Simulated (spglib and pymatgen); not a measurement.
This cell was written in a non-standard basis with a shifted origin.

```
CELL_PARAMETERS angstrom
     -0.91020     2.50933     5.52647
     -4.26989    -3.99080    -1.87315
     -1.12113    -5.73195     1.88545
ATOMIC_POSITIONS crystal
  Ho 0.58832 0.72150 0.13460
  Ho 0.08832 0.22150 0.13460
  Mg 0.17165 0.97150 0.80126
  Mg 0.67165 0.47150 0.80126
  Mg 0.00498 0.47150 0.46793
  Mg 0.50498 0.97150 0.46793
```

Problem. Reduce this cell to its standard setting and name the space group.

Solution. Hexagonal, point group 6/mmm, Pearson symbol hP3; the primitive cell holds 3 atoms. Sites, in one of the equivalent choices of origin:

Space group P6/mmm (No. 191); a = b = 5.2032 Å, c = 3.2548 Å, α = β = 90.00°, γ = 120.00°

```json
[
 {"atom": "Ho", "site": "1b", "symmetry": "6/mmm", "x": "0.0000", "y": "0.0000", "z": "0.5000"},
 {"atom": "Mg", "site": "2c", "symmetry": "-6m2", "x": "0.3333", "y": "0.6667", "z": "0.0000"}
]
```

Structure: Materials Project mp-1184881, relaxed with DFT. By spglib and pymatgen, symprec 0.01 Å.
